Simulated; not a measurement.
Job for the program: U-B3LYP/def2-TZVPP on SiGe, 2S+1 = 3, a spin state set in the input, which need not be the lowest, a point of a bond scan (R = 2.328 Å).

Input for the program:
```yaml
crystal:
  periodic: [false, false, false]
  atoms:
    - {symbol: Si, position_ang: [0.00000000, 0.00000000, 0.00000000]}
    - {symbol: Ge, position_ang: [0.00000000, 0.00000000, 2.32822800]}
basis:
  gaussian:
    orbitals: def2-TZVPP
    pivot_positions_ang: [[0.00000000, 0.00000000, 0.00000000], [0.00000000, 0.00000000, 2.32822800]]
hamiltonian:
  xc: {name: B3LYP}
magnetization: {spin_polarized: true, initial_magnetization: 2}
output: {forces: true, orbitals: {seedname: ./end}}
```

The head of its log:

```
WARN dft: RAYON_NUM_THREADS=2 ignored (pool sized by the plan → 2); use --threads N
Functional definition: B3LYP
integrals: 0.02 GiB planned
680 factors; their error is unknown
mean field: 0.41 GiB planned
mean field evaluation 1: about -64394.2897 eV, gradient 1.1e1 eV
mean field evaluation 2: about -64394.0793 eV, gradient 1.2e1 eV
```

**Question.** Predict the final total energy.

**Answer.** -2366.4701 hartree.
